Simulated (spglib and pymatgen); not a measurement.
Total pair distribution g(r) of the ideal crystal, all pairs weighted alike, broadened by a Gaussian of σ = 0.08 Å:

(r (Å), g(r)): (1.4, 0.00); (1.5, 0.05); (1.6, 0.40); (1.7, 1.05); (1.8, 0.92); (1.9, 0.22); (2.0, 0.03); (2.1, 0.32); (2.2, 1.54); (2.3, 2.21); (2.4, 1.45); (2.5, 1.12); (2.6, 1.24); (2.7, 1.08); (2.8, 1.44); (2.9, 1.13); (3.0, 0.65); (3.1, 1.01); (3.2, 1.03); (3.3, 1.07); (3.4, 0.78); (3.5, 0.51); (3.6, 0.63); (3.7, 1.11); (3.8, 1.44); (3.9, 1.85); (4.0, 1.83); (4.1, 0.88); (4.2, 0.31); (4.3, 0.63); (4.4, 1.37); (4.5, 1.66); (4.6, 1.38); (4.7, 1.06); (4.8, 0.95); (4.9, 0.77); (5.0, 0.60); (5.1, 0.61); (5.2, 0.78); (5.3, 0.76); (5.4, 0.59); (5.5, 0.83); (5.6, 0.83); (5.7, 0.82); (5.8, 0.96); (5.9, 1.22); (6.0, 1.48)

Question: Pick the candidate that matches the pair distribution.
A) Tb5Se2Cl3O10, C2/m (No. 12), a = 12.2824 Å, b = 5.5099 Å, c = 9.9077 Å, α = γ = 90.00°, β = 90.99°
B) TbSeClO3, Pnma (No. 62), a = 7.3314 Å, b = 7.0574 Å, c = 8.9193 Å, α = β = γ = 90.00°
C) LuSeClO3, Pnma (No. 62), a = 7.2386 Å, b = 6.8624 Å, c = 8.7120 Å, α = β = γ = 90.00°
D) Co3Se4(ClO5)2, C2/m (No. 12), a = 7.5174 Å, b = 14.0631 Å, c = 5.9396 Å, α = γ = 90.00°, β = 108.19°

Answer: A, Tb5Se2Cl3O10, C2/m (No. 12), a = 12.2824 Å, b = 5.5099 Å, c = 9.9077 Å, α = γ = 90.00°, β = 90.99°

Other candidates: TbSeClO3, DFT-relaxed, Materials Project mp-554903; LuSeClO3, DFT-relaxed, Materials Project mp-23096; Co3Se4(ClO5)2, DFT-relaxed, Materials Project mp-1105151.

Structure: Materials Project mp-555909, relaxed with DFT. (spglib and pymatgen; tolerance 0.01 Å.)
